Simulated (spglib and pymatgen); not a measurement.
Space group C2/m (No. 12); a = 10.924 Å, b = 3.983 Å, c = 6.912 Å, α = γ = 90.00°, β = 127.46°

| atom | site | symmetry | x | y | z |
|---|---|---|---|---|---|
| Ho | 4i | m | 0.0720 | 0.5000 | 0.2992 |
| Si | 4i | m | 0.1417 | 0.0000 | 0.6806 |
| Re | 4i | m | 0.2076 | 0.0000 | 0.0932 |
| C | 2a | 2/m | 0.0000 | 0.0000 | 0.0000 |

### Question
How many optical modes are there at Γ, of which symmetry, and which show in IR and Raman spectra?

### Answer
Point group 2/m, 7 atoms in the primitive cell, 21 modes. Γ = 6Ag + 3Bg + 4Au + 8Bu. Acoustic: Au + 2Bu. IR active: 3Au + 6Bu. Raman active: 6Ag + 3Bg. Silent: none. (Labels as in phonopy's character tables, standard setting.)

The structure is the DFT-relaxed one (GGA, GGA+U or r2SCAN) of Materials Project entry mp-1025320. By spglib and pymatgen, symprec 0.01 Å.
